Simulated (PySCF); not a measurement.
Level of theory: PBE-D3(BJ)/def2-TZVP // r2SCAN-D4/def2-SVP in PySCF. All species are isolated molecules in the gas phase. One relaxed conformer stands for a flexible species; it need not be the lowest. 

Reference species: [Zr(F)4] (neutral, multiplicity 1).

```
Item                                       Value
-------------------------------------  ---------
HOMO                                   -10.15 eV
LUMO                                    -2.26 eV
coordination number                            4
charge on the central atom (Mulliken)     1.63 e
```

Changed species: [Zr(OH)4] (4 of 4 F replaced by OH; the reference has 0 of 4 F replaced by OH).

Problem. Predict the effect on the HOMO, LUMO, coordination number and charge on the central atom (Mulliken).

Solution. the HOMO rises by 3.37 eV, to -6.78 eV; the LUMO rises by 1.63 eV, to -0.63 eV; the coordination number is nearly the same; the charge on the central atom (Mulliken) stays essentially unchanged.
